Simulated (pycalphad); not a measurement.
All values are pycalphad results on the COST 507 light-alloy database (1999) (1 atm), not direct measurements. The database dates from 1999; later assessments differ in places, in temperatures and in the compounds included. Phase fractions are per mole of atoms.

Problem. Give the equilibrium state of Sn-0.92Zn (at.%) at 300 K.

Solution. bct (Sn), fraction 0.992, with 0.14 Zn at.%; hcp (Zn), fraction 0.008, with >99.99 Zn at.%.

Problem. Give the equilibrium state of Sn-0.92Zn (at.%) at 480 K.

Solution. 
```
T = 480.00 K, P = 101325 Pa, N = 1 mol of atoms
G = -25859 J/mol, H = 5656 J/mol, S = 65.66 J/(mol K)  (SER reference)
chemical potentials (J/mol): Sn -25890, Zn -22496
phase             fraction      x(Sn)      x(Zn)
BCT_A5              0.9483     0.9956     0.0044
LIQUID              0.0517     0.9023     0.0977
```

BCT_A5 is bct (Sn).
